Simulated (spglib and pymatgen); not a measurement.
# YAlGeO₅: one structure

Space group Pbam (No. 55); a = 7.327 Å, b = 8.420 Å, c = 5.674 Å, α = β = γ = 90.00°

```tsv
atom	site	symmetry	x	y	z
Y	4g	..m	0.3573	0.3261	0.0000
Al	4f	..2	0.0000	0.5000	0.2496
Ge	4h	..m	0.1202	0.1443	0.5000
O	4g	..m	0.3391	0.0532	0.0000
O	4h	..m	0.3466	0.0689	0.5000
O	8i	1	0.1057	0.2874	0.2533
O	4e	..2	0.0000	0.0000	0.2852
```

**Question.** List the spots of the zero-order Laue zone for the beam along [011].

**Answer.** one of each Friedel pair, out to 0.59 1/Å (kinematic intensities, thin crystal, no double diffraction; above 0.5 % of the strongest):

| hkl | g (1/Å) | d (Å) | I (%) |
|---|---|---|---|
| 1 1 -1 | 0.253 | 3.959 | 0.5 |
| 1 -1 1 | 0.253 | 3.959 | 0.5 |
| 200 | 0.273 | 3.663 | 16 |
| 2 1 -1 | 0.346 | 2.891 | 100 |
| 2 -1 1 | 0.346 | 2.891 | 100 |
| 0 2 -2 | 0.425 | 2.353 | 9.7 |
| 1 2 -2 | 0.446 | 2.240 | 4.3 |
| 1 -2 2 | 0.446 | 2.240 | 4.3 |
| 3 1 -1 | 0.461 | 2.168 | 0.7 |
| 3 -1 1 | 0.461 | 2.168 | 0.7 |
| 2 2 -2 | 0.505 | 1.980 | 9.3 |
| 2 -2 2 | 0.505 | 1.980 | 9.3 |
| 400 | 0.546 | 1.832 | 73 |
| 4 1 -1 | 0.586 | 1.707 | 1.5 |
| 4 -1 1 | 0.586 | 1.707 | 1.5 |

The structure is the DFT-relaxed one (GGA, GGA+U or r2SCAN) of Materials Project entry mp-540905. Worked out with spglib and pymatgen to 0.01 Å.
